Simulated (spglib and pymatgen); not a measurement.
Space group Cmc2₁ (No. 36); a = 9.4516 Å, b = 5.4856 Å, c = 4.9519 Å, α = 90.00°, β = 90.00°, γ = 90.00°

```json
[
 {"atom": "Li", "site": "4a", "symmetry": "m..", "x": "0.0000", "y": "0.3344", "z": "0.4611"},
 {"atom": "Mn", "site": "8b", "symmetry": "1", "x": "0.3310", "y": "0.3384", "z": "0.4896"},
 {"atom": "N", "site": "8b", "symmetry": "1", "x": "0.1903", "y": "0.1471", "z": "0.3560"},
 {"atom": "N", "site": "4a", "symmetry": "m..", "x": "0.0000", "y": "0.7193", "z": "0.4197"}
]
```

Task: Decompose the zone-centre vibrations into irreducible representations and say which are IR or Raman active.

Result: Point group mm2, 12 atoms in the primitive cell, 36 modes. Γ = 10A1 + 8A2 + 8B1 + 10B2. Acoustic: A1 + B1 + B2. IR active: 9A1 + 7B1 + 9B2. Raman active: 9A1 + 8A2 + 7B1 + 9B2. Silent: none. (Labels as in phonopy's character tables, standard setting.)

Task: State what symmetry allows for the dielectric, piezoelectric and elastic tensors.

Result: 
```
Quantity                                                                               Result
------------------------  -------------------------------------------------------------------
Point group                                                                               mm2
Centre of inversion                                                                        no
Chiral (Sohncke) group                                                                     no
Spontaneous polarisation                                                allowed, components z
Dielectric tensor                                       3 independent; non-zero ε11, ε22, ε33
Piezoelectric tensor                          5 independent; non-zero d15, d24, d31, d32, d33
Elastic tensor            9 independent; non-zero C11, C12, C13, C22, C23, C33, C44, C55, C66
```

(Cartesian frame: a along x, b in the xy plane; Voigt indices.)

The structure is the DFT-relaxed one (GGA, GGA+U or r2SCAN) of Materials Project entry mp-1245623. Worked out with spglib and pymatgen to 0.01 Å.
